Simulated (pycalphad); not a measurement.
# Effect of Ti content in Fe-Ti

Source of the numbers: pycalphad with the COST 507 light-alloy database (1999); pressure 1 atm. The data set is of 1999 and partly superseded. Phase fractions are per mole of atoms. Kinetics are ignored, which matters at the lower temperatures.

```csv
alloy,liquidus (K),first solid,solidus (K),phases at 870 K
Fe-0.2487Ti (wt.%),1807,bcc,1799,bcc 1.00
Fe-0.7638Ti (wt.%),1799,bcc,1777,bcc 1.00
Fe-1.013Ti (wt.%),1795,bcc,1767,"bcc 0.99, LAVES_C14 0.01"
Fe-1.521Ti (wt.%),(withheld),bcc,(withheld),(withheld)
Fe-2.03Ti (wt.%),1777,bcc,1730,"bcc 0.96, LAVES_C14 0.04"
Fe-4.073Ti (wt.%),1740,bcc,1669,"bcc 0.88, LAVES_C14 0.12"
```

Task: Some entries are withheld; supply them.

Result: 
- Fe-1.521Ti (wt.%), liquidus (K): 1786
- Fe-1.521Ti (wt.%), solidus (K): 1748
- Fe-1.521Ti (wt.%), phases at 870 K: bcc 0.98, LAVES_C14 0.02

Database names, with the compositions (at.%) that they take in these runs: LAVES_C14: Fe 67-72 Ti 28-33.
